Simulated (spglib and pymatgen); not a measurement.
# Mn(CuCl₂)₂ in Amm2

Space group Amm2 (No. 38); a = 3.8471 Å, b = 10.5111 Å, c = 7.5563 Å, α = β = γ = 90.00°

```json
[
 {"atom": "Mn", "site": "2a", "symmetry": "mm2", "x": "0.0000", "y": "0.0000", "z": "0.2220"},
 {"atom": "Cu", "site": "4e", "symmetry": "m..", "x": "0.5000", "y": "0.3288", "z": "0.1670"},
 {"atom": "Cl", "site": "4d", "symmetry": "m..", "x": "0.0000", "y": "0.2376", "z": "0.2560"},
 {"atom": "Cl", "site": "2b", "symmetry": "mm2", "x": "0.5000", "y": "0.5000", "z": "0.9845"},
 {"atom": "Cl", "site": "2b", "symmetry": "mm2", "x": "0.5000", "y": "0.5000", "z": "0.5175"}
]
```

Q: How many optical modes are there at Γ, of which symmetry, and which show in IR and Raman spectra?

A: Point group mm2, 7 atoms in the primitive cell, 21 modes. Γ = 7A1 + 2A2 + 5B1 + 7B2. Acoustic: A1 + B1 + B2. IR active: 6A1 + 4B1 + 6B2. Raman active: 6A1 + 2A2 + 4B1 + 6B2. Silent: none. (Labels as in phonopy's character tables, standard setting.)

Coordinates from mp-34328 of the Materials Project (computed, not measured). Analysis: spglib and pymatgen, 0.01 Å.
